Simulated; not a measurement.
# Hybrid functionals on random alloy of the monoclinic HfO2-TiO2 line, x = 0.3125 (96 atoms)

Wanted: a ladder of functionals for random alloy of the monoclinic HfO2-TiO2 line, x = 0.3125 (96 atoms) at one geometry.

Calculated with an electronic-structure code; Kohn-Sham DFT, PBE, PAW (set soft_2), plane waves.

## (1) The structure

The cell holds 96 atoms: 22 Hf, 64 O and 10 Ti. Its edges and angles: a = 10.119 Å, b = 10.218 Å, c = 10.473 Å, α = 90.0°, β = 99.6°, γ = 90.0°. It derives from HfO2 (monoclinic HfO2-TiO2) and TiO2, repeated 2×2×2. Monoclinic HfO2-TiO2: 96 atoms, 10 of 32 Hf sites given to Ti at random, cell and internal coordinates interpolated linearly between the end members (Vegard's rule); not relaxed, displaced by a Gaussian of 0.02 Å. Lattice constants are starting values near those of PBE.

Limits known from the start: The host structure and its lattice constant were typed by rule, without a check against the phase diagram. Sampling is at Γ alone, for a cell whose shortest periodic width is 10 Å. No spin–orbit coupling is included, so levels derived from the heavy atoms are approximate.

## (2) Plane-wave single point

The first run fixes the reference, at a cutoff of 420 eV.

input.yaml

```yaml
crystal:
  lattice:
    - [10.11912, 0.0, 0.0]
    - [0.0, 10.21755, 0.0]
    - [-1.74665, 0.0, 10.32681]
  atoms:
    - { symbol: Hf, position: [0.14078, 0.01865, 0.10298] }
    - { symbol: Hf, position: [0.35936, 0.27154, 0.14154] }
    - { symbol: Hf, position: [0.36581, 0.47866, 0.39662] }
    - { symbol: Hf, position: [0.13657, 0.23301, 0.35001] }
    - { symbol: O, position: [0.03674, 0.16525, 0.1757] }
    - { symbol: O, position: [0.46053, 0.41566, 0.0748] }
    - { symbol: O, position: [0.46272, 0.33514, 0.32437] }
    - { symbol: O, position: [0.03943, 0.08576, 0.42447] }
    - { symbol: O, position: [0.22624, 0.37766, 0.23976] }
    - { symbol: O, position: [0.27383, 0.12848, 0.01103] }
    - { symbol: O, position: [0.2739, 0.12022, 0.25867] }
    - { symbol: O, position: [0.22283, 0.36969, 0.48998] }
    - { symbol: Ti, position: [0.1361, 0.02031, 0.60721] }
    - { symbol: Ti, position: [0.36342, 0.26947, 0.64428] }
    - { symbol: Ti, position: [0.36079, 0.48346, 0.8961] }
    - { symbol: Ti, position: [0.13719, 0.23052, 0.85807] }
    - { symbol: O, position: [0.03734, 0.16721, 0.67408] }
    - { symbol: O, position: [0.46219, 0.41376, 0.57582] }
    - { symbol: O, position: [0.46287, 0.33515, 0.82812] }
    - { symbol: O, position: [0.03914, 0.08456, 0.92521] }
    - { symbol: O, position: [0.22318, 0.38145, 0.74099] }
    - { symbol: O, position: [0.27489, 0.12996, 0.50985] }
    - { symbol: O, position: [0.27847, 0.12397, 0.76423] }
    - { symbol: O, position: [0.22157, 0.36817, 0.98902] }
    - { symbol: Hf, position: [0.13817, 0.52157, 0.10461] }
    - { symbol: Hf, position: [0.35853, 0.76925, 0.1476] }
    - { symbol: Ti, position: [0.36263, 0.98164, 0.39557] }
    - { symbol: Hf, position: [0.13749, 0.73052, 0.35479] }
    - { symbol: O, position: [0.03717, 0.66623, 0.1722] }
    - { symbol: O, position: [0.46412, 0.91624, 0.07869] }
    - { symbol: O, position: [0.46524, 0.83436, 0.32577] }
    - { symbol: O, position: [0.03576, 0.58483, 0.42365] }
    - { symbol: O, position: [0.22361, 0.87909, 0.2388] }
    - { symbol: O, position: [0.27729, 0.62812, 0.01237] }
    - { symbol: O, position: [0.27593, 0.62216, 0.25788] }
    - { symbol: O, position: [0.22452, 0.87245, 0.48815] }
    - { symbol: Ti, position: [0.13676, 0.51991, 0.60134] }
    - { symbol: Ti, position: [0.36259, 0.77151, 0.64434] }
    - { symbol: Hf, position: [0.36293, 0.97758, 0.89593] }
    - { symbol: Hf, position: [0.13469, 0.73235, 0.85479] }
    - { symbol: O, position: [0.03738, 0.66448, 0.67597] }
    - { symbol: O, position: [0.4673, 0.91236, 0.57889] }
    - { symbol: O, position: [0.46582, 0.83466, 0.82418] }
    - { symbol: O, position: [0.0385, 0.58365, 0.92233] }
    - { symbol: O, position: [0.22233, 0.88008, 0.74154] }
    - { symbol: O, position: [0.27389, 0.63002, 0.50778] }
    - { symbol: O, position: [0.27702, 0.62109, 0.75964] }
    - { symbol: O, position: [0.22455, 0.8727, 0.99145] }
    - { symbol: Hf, position: [0.63882, 0.02012, 0.10415] }
    - { symbol: Hf, position: [0.8637, 0.27031, 0.14732] }
    - { symbol: Hf, position: [0.86198, 0.47538, 0.39801] }
    - { symbol: Hf, position: [0.64204, 0.23101, 0.35381] }
    - { symbol: O, position: [0.53674, 0.16577, 0.17353] }
    - { symbol: O, position: [0.96045, 0.41499, 0.07457] }
    - { symbol: O, position: [0.96366, 0.33342, 0.32746] }
    - { symbol: O, position: [0.53673, 0.08593, 0.42391] }
    - { symbol: O, position: [0.72861, 0.37529, 0.23875] }
    - { symbol: O, position: [0.7772, 0.13395, 0.00952] }
    - { symbol: O, position: [0.77603, 0.12056, 0.26258] }
    - { symbol: O, position: [0.72383, 0.37233, 0.48938] }
    - { symbol: Ti, position: [0.6354, 0.02046, 0.60497] }
    - { symbol: Hf, position: [0.8646, 0.26963, 0.6448] }
    - { symbol: Hf, position: [0.86346, 0.48062, 0.89654] }
    - { symbol: Hf, position: [0.63773, 0.23242, 0.85472] }
    - { symbol: O, position: [0.54098, 0.16817, 0.67478] }
    - { symbol: O, position: [0.95992, 0.41718, 0.57731] }
    - { symbol: O, position: [0.96447, 0.33604, 0.82572] }
    - { symbol: O, position: [0.53928, 0.0829, 0.92729] }
    - { symbol: O, position: [0.72132, 0.37555, 0.7368] }
    - { symbol: O, position: [0.77439, 0.12681, 0.51379] }
    - { symbol: O, position: [0.77523, 0.11837, 0.76216] }
    - { symbol: O, position: [0.72363, 0.36858, 0.9917] }
    - { symbol: Hf, position: [0.63945, 0.519, 0.10673] }
    - { symbol: Hf, position: [0.86267, 0.77302, 0.14697] }
    - { symbol: Hf, position: [0.86492, 0.98036, 0.39364] }
    - { symbol: Ti, position: [0.64252, 0.72908, 0.35361] }
    - { symbol: O, position: [0.5357, 0.6656, 0.17397] }
    - { symbol: O, position: [0.964, 0.91729, 0.07997] }
    [... 12 atom lines left out ...]
    - { symbol: O, position: [0.96491, 0.83702, 0.82797] }
    - { symbol: O, position: [0.53846, 0.58228, 0.92182] }
    - { symbol: O, position: [0.72157, 0.88141, 0.73951] }
    - { symbol: O, position: [0.77812, 0.62747, 0.50915] }
    - { symbol: O, position: [0.77571, 0.6228, 0.76012] }
    - { symbol: O, position: [0.72498, 0.87103, 0.99034] }
kpoints:
  mp_grid: { grid: [1, 1, 1] }
hamiltonian:
  xc: pbe
scf:
  occupations: { method: fermi_dirac, width: 0.025 }
output:
  forces: true
  stress: true
  populations: true
  dos:
    method: { smearing: { sigma: 0.08 } }
    de: 0.1
    projected: { site_lists: { Hf: [Hf], O: [O], Ti: [Ti] } }
  eigenvalues: true
  write_density: true
  write_potential: true
  volumetric_format: npy
```

Command:

```bash
dft run input.yaml --threads 4 --pin off --max-ram 8192MiB --backend cpu --events-out ev --progress --plain --runs-dir out
```

Numbers of over 12 decimals in the logs are rounded to 6 here.

The log of the run:

```text
Engine: dft, x86_64-unknown-linux-gnu
Pseudopotentials: kind: paw
Pseudopotential: Hf, paw, valence charge 26, recommended cutoff 420 eV (normal), Hf.paw
Pseudopotential: O, paw, valence charge 6, recommended cutoff 420 eV (normal), O.paw
Pseudopotential: Ti, paw, valence charge 12, recommended cutoff 420 eV (normal), Ti.paw
[... 5 lines on functional and potentials left out ...]
Crystal: 96 atoms, lattice volume = 1067.716 Å³
Basis set: ecut = 420 eV, 20835 PW (Γ), exchange–correlation on 144×144×144 points (8 copies of the dense FFT grid, shifted against one another)
Bands: 646, of which v1, the nominal top of the filled ones, is band 538 counted from 1 (537 counted from 0)
Symmetry: 1 space group operations
Space group: P1 (ITA 1), of the structure as read, at distance tolerance 1.0e-4 Å
k-points: 1
[... 7 lines on functional and potentials left out ...]
Initial density: superposition of atomic densities (neutral atoms: chi_scale 0, normalization atom), corrected by the library's trained network
Initial wavefunctions: pseudopotential atomic-orbital guess
Functional: x = pbe(κ = 0.804, μ = 0.219515), c = pbe(β = 0.066725)
SCF iter   1: F=—  HF=-407335.740098 eV  |F-HF|=—  |Δ(HF+E_count)|=         —  Δρ=4.91e-3  dr2=3.31e-1  ethr=1.77e-3  ⟨swp⟩=5.0  Hψ=1980  notcnv=0  defer=70
preconditioner: auto → Resta (q_TF=auto, 2.732 Å⁻¹)  ε∞=5.6  [insulator: Δε(μ)=2.242 eV  Ē_g=16.836 eV  σ=0.025 eV  W_gap=1.00  n_scr=370 (ndim 8)  ℏωp=36.2 eV  f_vac=0.063  D(μ)=0.00/eV (n_scr^D=0)  ε∞_Penn≈5.6]
SCF iter   2: F=—  HF=-407335.703982 eV  |F-HF|=—  |Δ(HF+E_count)|=   3.61e-2  Δρ=2.73e-3  dr2=7.23e-2  ethr=3.08e-5  ⟨swp⟩=2.0  Hψ=1102  notcnv=0  defer=96
SCF iter   3: F=—  HF=-407335.701802 eV  |F-HF|=—  |Δ(HF+E_count)|=   2.18e-3  Δρ=1.54e-3  dr2=2.82e-2  ethr=6.72e-6  ⟨swp⟩=3.0  Hψ=1058  notcnv=0  defer=96
SCF iter   4: F=—  HF=-407335.700105 eV  |F-HF|=—  |Δ(HF+E_count)|=   1.70e-3  Δρ=6.69e-4  dr2=5.92e-3  ethr=2.62e-6  ⟨swp⟩=3.0  Hψ=1062  notcnv=0  defer=96
SCF iter   5: F=—  HF=-407335.699620 eV  |F-HF|=—  |Δ(HF+E_count)|=   4.85e-4  Δρ=2.55e-4  dr2=7.44e-4  ethr=5.50e-7  ⟨swp⟩=2.0  Hψ=916  notcnv=0  defer=96
SCF iter   6: F=—  HF=-407335.699628 eV  |F-HF|=—  |Δ(HF+E_count)|=   8.22e-6  Δρ=1.35e-4  dr2=1.89e-4  ethr=6.91e-8  ⟨swp⟩=2.0  Hψ=922  notcnv=0  defer=96
SCF iter   7: F=—  HF=-407335.699615 eV  |F-HF|=—  |Δ(HF+E_count)|=   1.32e-5  Δρ=6.04e-5  dr2=4.18e-5  ethr=1.76e-8  ⟨swp⟩=2.0  Hψ=1065  notcnv=0  defer=96
SCF iter   8: F=—  HF=-407335.701583 eV  |F-HF|=—  |Δ(HF+E_count)|=   1.97e-3  Δρ=2.38e-5  dr2=6.06e-6  ethr=3.89e-9  ⟨swp⟩=2.0  Hψ=1161  notcnv=0  defer=96
SCF iter   9: F=—  HF=-407335.701586 eV  |F-HF|=—  |Δ(HF+E_count)|=   2.82e-6  Δρ=1.31e-5  dr2=1.82e-6  ethr=5.63e-10  ⟨swp⟩=2.0  Hψ=1087  notcnv=0  defer=96
SCF iter  10: F=—  HF=-407335.701587 eV  |F-HF|=—  |Δ(HF+E_count)|=   8.71e-7  Δρ=6.60e-6  dr2=5.26e-7  ethr=1.69e-10  ⟨swp⟩=2.0  Hψ=1087  notcnv=0  defer=96
SCF iter  11: F=—  HF=-407335.701587 eV  |F-HF|=—  |Δ(HF+E_count)|=   6.52e-8  Δρ=3.31e-6  dr2=1.29e-7  ethr=4.89e-11  ⟨swp⟩=2.0  Hψ=1063  notcnv=0  defer=96
SCF iter  12: F=-407335.701587 eV  HF=-407335.701587 eV  |F-HF|=8.27e-9  |Δ(HF+E_count)|=   3.96e-9  Δρ=1.26e-6  dr2=1.92e-8  ethr=9.29e-12  ⟨swp⟩=14.0  Hψ=4646  notcnv=0
SCF 1 converged in 12 iterations: F = -407335.701587 eV  dr2 = 1.92e-8
  greatest PAW one-centre occupation: 0.999 electrons in one spin orbital (limit 2), on the Ti atom at site 60 (counted from 0), in its partial waves of l = 0
SCF converged after 12 iterations
Free energy (F): -407335.701587 eV
Harris-Foulkes:  -407335.701587 eV  (|F-HF|=8.27e-9)
Internal energy: -407335.701587 eV  (E = F + TS)
E sigma→0 (E₀):  -407335.701587 eV
Fermi energy:    13.891912 eV
--- Per-component energies (eV) ---
  E_band       = -2040.470351
  E_kinetic    = 23236.979448
  E_local      = -162253.573970  (includes V_loc(G=0)·N_el)
  E_nonlocal   = -24232.730833
  E_hartree    = 73489.728640
  E_xc         = -12322.524045
  E_vxc        = -13135.366022  (∫ρ·V_xc dr)
  E_paw        = -172979.899021  (= ΣΔE_a)
  E_vpaw       = 27364.614606  (= ΣTr[D̂ρ^β])
  E_aug_tail   = 0.160052  (compensation charges beyond the density's cutoff)
  E_ewald      = -132273.841858
  E_smearing   = -0.000000  (= −TS)
  E_closure    = -0.000000  (closes the sum)
  Σ components = -407335.701587   (vs F -407335.701587, Δ=0.00e0)
--- Forces (eV/Å), atoms counted from 1 ---
  atom   1  Hf    -0.11042479     0.56047627     0.72833771
  atom   2  Hf     0.28038791    -0.62235429     0.42079366
  atom   3  Hf    -1.50240916    -0.05059962    -0.45210835
  atom   4  Hf     1.13866690    -0.77785659     1.38186299
  atom   5  O     -0.36813538    -0.11732245    -0.72185790
  atom   6  O      0.38382807     0.97239884    -0.81109158
  atom   7  O      0.96808867    -0.45055591     0.16978646
  atom   8  O     -0.47811684    -0.86569248     0.87905252
  atom   9  O     -0.61563305     0.42971205    -0.31099788
  atom  10  O      0.22793852     0.23840348    -0.72645573
  atom  11  O      0.99376182    -0.89044605     1.00659191
  atom  12  O     -0.15991569     0.66409995     1.03539533
  atom  13  Ti    -0.09089530     1.09213476    -0.38444131
  atom  14  Ti    -0.28798513     0.55974866     0.43828691
[...]
atom  95  O      0.21566447     0.05919513     0.04280440
  atom  96  O      0.65866315     0.65121953    -0.58674202
  max |Σ_I F_I| component: 2.74e-5 eV/Å
--- Stress (GPa, compression-positive) ---
        4.028471       0.119366       0.631597
        0.119366       3.923567       0.173150
        0.631597       0.173150       4.673689
  P = ⅓ Tr σ = 4.2086 GPa (42.086 kbar)
--- Band table (eV) ---
  k-point 0: bands = ["-47.5210", "-47.4686", "-47.4625", "-47.4556", [... 630 levels ...], "19.7878", "19.7992", "19.8362", "19.8753", "19.9910", "20.0543", "20.0776", "20.1526", "20.2247", "20.2972", "20.3274", "20.4042"]
--- Löwdin populations: 96 sites ---
  site symbol       q [e]
     0     Hf     24.6188
     1     Hf     24.6110
     2     Hf     24.6184
[...]
95      O      6.6754
  spilling = 0.002705 (of n_electrons = 1076.000000)
```

Run time: 34 s. Hardware: 4 threads of AMD EPYC 7B13 (Zen 3), shared host; peak memory 2 GiB.

The run gave:

```
free energy                                      : -407335.7016 eV
free energy per atom                             : -4243.0802 eV/atom
SCF cycles                                       : 12
pressure                                         : 4.209 GPa
r.m.s. force component                           : 0.7323 eV/Å
longest force                                    : 2.597 eV/Å
Fermi energy                                     : 13.89 eV
gap (highest filled to lowest empty level) : 2.175 eV
spilling of the projection                       : 0.002705
```

The r.m.s. force component of 0.73 eV/Å and the pressure of 4.2 GPa set the scale for the differences below.

(Part 1 of 3 ends here.)

[Logs are printed without paths, hosts, clocks, repeated set-up lines and the standing remarks that a program may print on its own settings, such as how far it seeks lower states.]

[Hosts, paths, dates, database ids (printed as entryN), source tags and the programs' standing remarks are cut or masked in the printed files.]
